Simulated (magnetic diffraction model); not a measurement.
**Which magnetic order? CeH₂O₂F**

Space group P2_1/m (no. 11), a = 5.7640 Å, b = 3.4210 Å, c = 6.2930 Å, β = 110.84°.

| site | atom | x | y | z |
| --- | --- | --- | --- | --- |
| 2e | Ce | 0.6954 | 3/4 | 0.8803 |
| 2e | F | 0.7477 | 1/4 | 0.5644 |
| 2e | O | 0.4276 | 1/4 | 0.8338 |
| 2e | O | 0.8977 | 1/4 | 0.0865 |
| 2e | H | 0.3109 | 1/4 | 0.6902 |
| 2e | H | 0.8878 | 1/4 | 0.2353 |

This is a made-up structure (elements placed in a structure type, unrelaxed), so the numbers test the method and describe no known phase.

Only Ce is taken to order (form factors of Ce3+); orders and moment sizes are assumed, and not adapted to the symmetry. Radiation: neutrons of λ = 1.594 Å, 8° to 45°; isotropic B of 0.26 Å² (Ce), 0.47 Å² (F), 0.53 Å² (O) and 0.58 Å² (H). The intensities are simulated: I ∝ L Σ (|F_N|² + |F_M⊥|²) for unpolarised neutrons, with F_M = 2.695 fm/μB × Σ f(s) S exp(2πi Q·r) exp(−B s²) at Q = H ± k (one set where k and −k are equivalent), only the part normal to Q counting and L = 1/(sin²θ cos θ). For collinear order S is the moment m, which repeats by lattice and centring translations R with the sign exp(−2πi k·R). Form factors are spin-only for 3d ions and dipole or tabulated for f ions, scattering lengths are Sears's of 1992, and absorption is left out. A label names one of the reflections at its angle. The strongest nuclear line in the range is 100, and lines under 0.2 are left out.

Above the ordering temperature:

```tsv
2θ (°)	index	I
15.58	(0 0 1)	91.3
17.02	(1 0 0)	20.3
18.55	(1 0 -1)	51.0
27.01	(1 0 1)	33.3
31.27	(0 1 1)	1.2
31.45	(0 0 2)	47.7
32.04	(1 1 0)	7.8
32.30	(2 0 -1)	9.4
32.92	(1 1 -1)	35.6
34.42	(2 0 0)	1.7
37.62	(2 0 -2)	19.9
38.52	(1 1 1)	60.0
40.73	(1 1 -2)	100.0
41.22	(1 0 2)	44.4
41.88	(0 1 2)	17.4
42.55	(2 1 -1)	9.5
43.02	(2 0 1)	4.7
44.25	(2 1 0)	21.3
44.66	(1 0 -3)	20.9
```

Below it (cell unchanged):

```csv
2θ (°),I
15.49,39.3
15.58,91.3
17.02,20.3
18.55,51.0
20.91,22.9
25.09,6.1
27.01,33.3
27.10,6.4
27.22,13.4
31.27,1.2
31.45,47.7
32.04,7.8
32.30,9.4
32.92,35.6
34.42,1.7
35.20,5.2
36.52,1.0
36.80,6.8
37.62,19.9
38.52,60.0
39.57,4.3
40.53,1.6
40.73,100.0
41.22,44.4
41.70,5.0
41.88,17.4
41.99,1.7
42.55,9.5
43.02,4.7
44.19,4.4
44.25,21.3
44.66,20.9
44.70,4.2
```

**Question.** Find the propagation vector, then choose among these models:
A. collinear moments along [001], 2 μB on Ce; signs + at (0.6954, 3/4, 0.8803), − at (0.3046, 1/4, 0.1197)
B. collinear moments along [101], 2 μB on Ce; signs + at (0.6954, 3/4, 0.8803), + at (0.3046, 1/4, 0.1197)
C. collinear moments along [101], 2 μB on Ce; signs + at (0.6954, 3/4, 0.8803), − at (0.3046, 1/4, 0.1197)
D. collinear moments along [001], 2 μB on Ce; signs + at (0.6954, 3/4, 0.8803), + at (0.3046, 1/4, 0.1197)

The new lines index as (0 1/2 1/2) at 15.49°, (1 1/2 -1/2) at 20.91°, (1 1/2 1/2) at 25.09° and (0 1/2 3/2) at 27.10°, that is as H ± k with k = (0 1/2 1/2). Half indices mean that the moments reverse under translations with k·R a half-integer, and the magnetic cell has twice the primitive volume.

Magnetic intensity, observed (below minus above) and for each model:

| 2θ (°) | index | observed | A | B | C | D |
| --- | --- | --- | --- | --- | --- | --- |
| 25.09 | (1 1/2 1/2) | 6.1 | 15.7 | 6.1 | 6.1 | 15.7 |
| 27.22 | (-1 1/2 3/2) | 13.4 | 5.0 | 13.4 | 13.4 | 5.0 |
| 35.20 | (2 1/2 -1/2) | 5.2 | 7.5 | 5.2 | 5.2 | 7.5 |
| 36.52 | (1 1/2 3/2) | 1.0 | 4.5 | 1.0 | 1.0 | 4.5 |
| 36.80 | (2 1/2 -3/2) | 6.8 | 4.5 | 6.8 | 6.8 | 4.5 |
| 39.57 | (1 1/2 -5/2) | 4.3 | 0.7 | 4.3 | 4.3 | 0.7 |
| 40.53 | (2 1/2 1/2) | 1.6 | 5.4 | 1.6 | 1.6 | 5.4 |
| 44.70 | (2 1/2 -5/2) | 4.2 | 1.3 | 4.2 | 4.2 | 1.3 |

Models B and C match alike on every line, so these data can't choose among them (such ties are often domains of one structure).

The structure used: k = (0 1/2 1/2), collinear moments along [101], 2 μB on Ce; signs + at (0.6954, 3/4, 0.8803), + at (0.3046, 1/4, 0.1197).

[Logs are printed without paths, hosts, clocks, repeated set-up lines and the standing remarks that a program may print on its own settings, such as how far it seeks lower states.]
